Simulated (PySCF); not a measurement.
Gas-phase reaction: 2 TiCl3OH = TiCl4.H2O + TiOCl2

Energies from PySCF, thermal terms from the rigid-rotor harmonic-oscillator model, ideal gas at 1 bar. S°(298 K) at PBE0/def2-TZVP differs from the NASA 1993 table for TiOCl2 (+10 J/mol/K); whether the harmonic model or the table's entry is off was not settled. † marks an energy on the PBE0/def2-TZVP geometry and frequencies; other levels use their own. 6-31G* has spherical d functions here. All species are closed-shell singlets. B3LYP is the form with VWN-RPA correlation. Adducts (TiCl4.H2O) have no counterpoise correction, and HF, PBE, BLYP, B3LYP and PBE0 lack dispersion. TiCl3OH, TiCl4.H2O: computed as isolated molecules; such fragments, hydroxides, amides, oligomers or adducts are transient or little studied in the gas. The harmonic model lacks anharmonicity and excited electronic states, which grow with temperature; levels with a mode under 35 cm⁻¹ are left out. Soft modes under 120 cm⁻¹ make the harmonic entropy rough for TiCl3OH, TiCl4.H2O, TiOCl2. Warning, point group unlike the PBE0 one: TiCl3OH (HF/6-31G*).

ΔH° and ΔS° at 298 K: B3LYP/def2-TZVP† 198 kJ, -14 J/K; BLYP/def2-TZVP† 194 kJ, -14 J/K; HF/6-31G* 187 kJ, -29 J/K; HF/def2-TZVP† 229 kJ, -14 J/K; M06-2X/def2-TZVP† 196 kJ, -14 J/K.

### Question
With the heat capacities included, give log10 K (1 bar) at 500, 800, 1400, 1800, 2000 K from B3LYP/def2-TZVP†, BLYP/def2-TZVP†, HF/6-31G*, HF/def2-TZVP†, M06-2X/def2-TZVP†.

### Answer
| T (K) | B3LYP/def2-TZVP† | BLYP/def2-TZVP† | HF/6-31G* | HF/def2-TZVP† | M06-2X/def2-TZVP† |
|---|---|---|---|---|---|
| 500 | -21.5 | -21.0 | -21.1 | -24.7 | -21.2 |
| 800 | -13.8 | -13.5 | -13.9 | -15.8 | -13.7 |
| 1400 | -8.4 | -8.2 | -8.8 | -9.5 | -8.3 |
| 1800 | -6.8 | -6.6 | -7.3 | -7.7 | -6.7 |
| 2000 | -6.2 | -6.1 | -6.8 | -7.0 | -6.1 |
